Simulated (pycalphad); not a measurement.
# Phase fractions of Al-4.26Fe-2.87Mg-1.59Mn (at.%)

Computed with pycalphad from the COST 507 light-alloy database (1999), at 1 atm. The database dates from 1999; later assessments differ in places, in temperatures and in the compounds included. Not assessed as a whole: an extrapolation from subsystems, which can miss ternary compounds. Phase fractions are per mole of atoms. Kinetics are ignored, which matters at the lower temperatures.

| T (°C) | liquid | AL13FE4 | AL6MN | fcc | ALMG_BETA |
|---|---|---|---|---|---|
| 927 | 1.000 | - | - | - | - |
| 877 | 0.954 | 0.046 | - | - | - |
| 827 | 0.896 | 0.104 | - | - | - |
| 777 | ? | ? | - | - | - |
| 727 | ? | ? | - | - | - |
| 677 | 0.755 | 0.166 | 0.079 | - | - |
| 627 | 0.308 | 0.140 | 0.165 | 0.386 | - |
| 577 | - | 0.139 | 0.176 | 0.685 | - |
| 527 | - | 0.127 | 0.198 | 0.675 | - |
| 477 | - | 0.115 | 0.219 | 0.666 | - |
| 427 | - | 0.102 | 0.241 | 0.657 | - |
| 377 | - | 0.089 | 0.263 | 0.648 | - |
| 327 | - | 0.074 | 0.287 | 0.639 | - |
| 277 | - | 0.059 | 0.312 | 0.629 | - |
| 227 | - | 0.043 | 0.339 | 0.618 | - |
| 177 | - | 0.017 | 0.381 | 0.574 | 0.028 |
| 127 | - | - | 0.410 | 0.544 | 0.047 |

Question: Some entries are withheld; supply them.

Answer: 
- 777, liquid: 0.853
- 777, AL13FE4: 0.147
- 727, liquid: 0.821
- 727, AL13FE4: 0.179

Database names, with the compositions (at.%) that they take in these runs: AL13FE4: Al 76 Fe 20-23 Mn 1-4; AL6MN: Al 86 Fe 6-10 Mn 4-9; ALMG_BETA: Al 61 Mg 39.
